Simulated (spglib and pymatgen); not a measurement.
Film: Mg2H6Ru, Fm-3m (No. 225), a = b = c = 6.5951 Å, α = β = γ = 90.00°.

Substrate: GaAs, F-43m (No. 216), a = b = c = 5.7502 Å, α = β = γ = 90.00°; face (001).

**Question.** Find a small coincidence cell for low-index faces of Mg2H6Ru on GaAs (001), and its misfit.

**Answer.** One answer among several that fit: lattice matching after Zur and McGill, cells up to 250 Å², about 3 % in length and 1 % in angle, strain as put on the film; geometry alone, chemistry at the interface ignored.

```json
[
 {"film face": "(001)", "film meshes": "4", "substrate meshes": "5", "area (Å²)": "82.7", "side 1 (Å)": "9.09", "side 2 (Å)": "9.09", "angle (°)": "90.0", "strain 1 (%)": "-2.5", "strain 2 (%)": "-2.5"},
 {"film face": "(110)", "film meshes": "none", "substrate meshes": "–", "area (Å²)": "–", "side 1 (Å)": "–", "side 2 (Å)": "–", "angle (°)": "–", "strain 1 (%)": "–", "strain 2 (%)": "–"},
 {"film face": "(111)", "film meshes": "7", "substrate meshes": "8", "area (Å²)": "132.3", "side 1 (Å)": "8.13", "side 2 (Å)": "16.76", "angle (°)": "76.0", "strain 1 (%)": "+0.7", "strain 2 (%)": "-0.3"},
 {"film face": "(211)", "film meshes": "none", "substrate meshes": "–", "area (Å²)": "–", "side 1 (Å)": "–", "side 2 (Å)": "–", "angle (°)": "–", "strain 1 (%)": "–", "strain 2 (%)": "–"}
]
```

GaAs: Coordinates from mp-2534 of the Materials Project (computed, not measured).

Structure: Materials Project mp-697030, relaxed with DFT. By spglib and pymatgen, symprec 0.01 Å.
